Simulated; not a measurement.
## Quick settings and what they miss: Ta5Sb4 (P1, 9 atoms in the cell)

Self-consistent single point.

```
CELL_PARAMETERS angstrom
     -5.21101     5.21101     1.69924
      5.21101    -5.21101     1.69924
      5.21101     5.21101    -1.69924
ATOMIC_POSITIONS crystal
  Ta 0.65846 0.95927 0.60633
  Ta 0.34061 0.03814 0.39483
  Ta 0.96180 0.35622 0.30747
  Ta 0.04193 0.64758 0.69397
  Ta 0.99434 0.99715 0.00342
  Sb 0.64094 0.68448 0.31104
  Sb 0.36318 0.31900 0.68615
  Sb 0.68202 0.36615 0.03964
  Sb 0.31672 0.63200 0.95716
```

Level of theory: PBEsol, PAW files made with PBE (plane waves).

Base settings: basis.ecutwfc = 30.9 Ry; kpoints.mp_grid.grid = 5 5 2; hamiltonian.xc = pbesol; hamiltonian.pseudopotentials = {kind: paw} (the program's default PAW files); scf.occupations.method = fermi_dirac; scf.occupations.width = 0.0073 Ry.

Tight run (finer mesh or higher cutoff; not a proven limit): basis.ecutwfc: 30.9 Ry → 43.4 Ry; kpoints.mp_grid.grid: 5 5 2 → 7 7 3; scf.convergence.dr2_threshold: default (1e-07 eV) → 1e-09 eV. It gave Fermi level (on the code's own zero) 16.34 eV; pressure -5.16 GPa; largest force (vector length) 0.426 eV/Å.

Quick runs, as changes from the base:
- A: the base itself
- B: basis.ecutwfc: 30.9 Ry → 15.4 Ry; kpoints.mp_grid.grid: 5 5 2 → 4 4 4
- C: basis.ecutwfc: 30.9 Ry → 21.7 Ry; kpoints.mp_grid.grid: 5 5 2 → 4 4 4; kpoints.mp_grid.shift: default → 0.5 0.5 0.5; scf.convergence.dr2_threshold: default (1e-07 eV) → 0.001 eV
- D: basis.ecutwfc: 30.9 Ry → 15.4 Ry; kpoints.mp_grid.grid: 5 5 2 → 2 2 2; scf.convergence.dr2_threshold: default (1e-07 eV) → 0.001 eV
- E: basis.ecutwfc: 30.9 Ry → 24.6 Ry; kpoints.mp_grid.grid: 5 5 2 → 2 2 2; scf.occupations.method: fermi_dirac → methfessel_paxton; scf.occupations.width: 0.0073 Ry → 0.01 Ry

Energies are extrapolated to zero smearing width, which holds to low order in the width alone.

The count of work is k-points × plane waves × bands × iterations; it is no time. 

Pressures in the table are the program's without its Pulay estimate, at a fixed set of plane waves; the tight run's value above holds the estimate.

The starting cell comes from a database of computed structures (which also holds hypothetical and non-ambient phases and stackings), without a prior relaxation at this level. Its atoms were displaced at random from the sites of space group no. 87. Spin polarisation is off. In the base run, with a pressure of about -5 GPa the cell is away from its equilibrium volume at this level. Without a gap this mesh is coarse (it stands for a supercell whose shortest vector is 15 Å).

| run | energy less tight (meV/atom) | pressure less tight (GPa) | largest miss in a force vector (eV/Å) | count of work / tight |
|---|---|---|---|---|
| A | 5.6 | -0.07 | 0.065 | 0.19 |
| B | 2065.0 | -90.72 | 0.234 | 0.081 |
| C | 44.2 | -3.29 | 0.111 | 0.092 |
| D | 2243.1 | -92.86 | 0.440 | 0.014 |
| E | 115.0 | 0.25 | 0.523 | 0.042 |

Among the runs at the tight run's level, the energy misses run from 5.6 to 2243.1 meV/atom.

Left out of this page: 1 run of the series outside the window shown, repeating another row's setting, or not comparable.

Keys are those of the program.
